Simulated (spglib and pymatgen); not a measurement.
# Yb$_{5}$(Ge$_{5}$Rh$_{2}$)$_{2}$: one structure

Yb5(Ge5Rh2)2: tetragonal, a = 13.0205 Å, b = 13.0205 Å, c = 4.3713 Å, α = 90.00°, β = 90.00°, γ = 90.00°.

Q: Give the spacings of the planes (2 -1 1) and (110) and the angle between them.

A: d(2 -1 1) = 3.496 Å, d(110) = 9.207 Å, angle between normals 79.1°; both lie in the zone [-1 1 3].

Q: Give the spacings of the planes (213) and (-2 1 1) and the angle between them.

A: d(213) = 1.414 Å, d(-2 1 1) = 3.496 Å, angle between normals 46.5°; both lie in the zone [-1 -4 2].

Q: Give the spacings of the planes (3 0 -2) and (1 3 -2) and the angle between them.

A: d(3 0 -2) = 1.952 Å, d(1 3 -2) = 1.931 Å, angle between normals 31.2°; both lie in the zone [649].

Structure: Materials Project mp-1202636, relaxed with DFT. Analysis: spglib and pymatgen, 0.01 Å.
